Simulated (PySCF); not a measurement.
C2HO3, SMILES OC(=O)[C]=O, multiplicity 2.

The structure is a stationary point at B3LYP-D3(BJ)/def2-SVP. The geometry has at least one imaginary mode, so it is a saddle point at that level. The isomer is the one that the SMILES or the coordinates give; other isomers of the formula were not compared. One conformer was computed; it need not be the lowest.

Calculation: TDA-PBE/def2-SVPD (PySCF).

Vertical excitations. Gas-phase values at a fixed geometry.

### Question
Give excitation energies, oscillator strengths and character. (The exact figures need the calculation; the answer reports its results.)

### Answer

```csv
state,energy (eV),λ (nm),f,main pairs
root 1,1.39,892,0.000,α HOMO→LUMO 100 %
root 2,3.58,346,0.000,β HOMO→LUMO 99 %
root 3,4.02,308,0.000,"α HOMO−1→LUMO 58 %, β HOMO→LUMO+1 40 %"
root 4,4.37,283,0.000,α HOMO→LUMO+1 100 %
root 5,4.42,280,0.007,"α HOMO−1→LUMO 9 %, β HOMO−1→LUMO 63 %, β HOMO→LUMO+1 26 %"
root 6,4.71,263,0.004,α HOMO→LUMO+2 99 %
root 7,4.86,255,0.019,"α HOMO→LUMO+3 38 %, α HOMO−1→LUMO 19 %, β HOMO−1→LUMO 22 %, β HOMO→LUMO+1 17 %"
root 8,5.03,246,0.000,"α HOMO−2→LUMO 13 %, β HOMO−1→LUMO+1 86 %"
root 9,5.23,237,0.000,"α HOMO−2→LUMO 86 %, β HOMO−1→LUMO+1 13 %"
root 10,6.02,206,0.094,"α HOMO→LUMO+3 38 %, α HOMO→LUMO+5 12 %, α HOMO−1→LUMO 7 %, β HOMO−3→LUMO 21 %, β HOMO→LUMO+1 8 %, β HOMO−1→LUMO 5 %"
```
Unrestricted roots are not spin-pure.
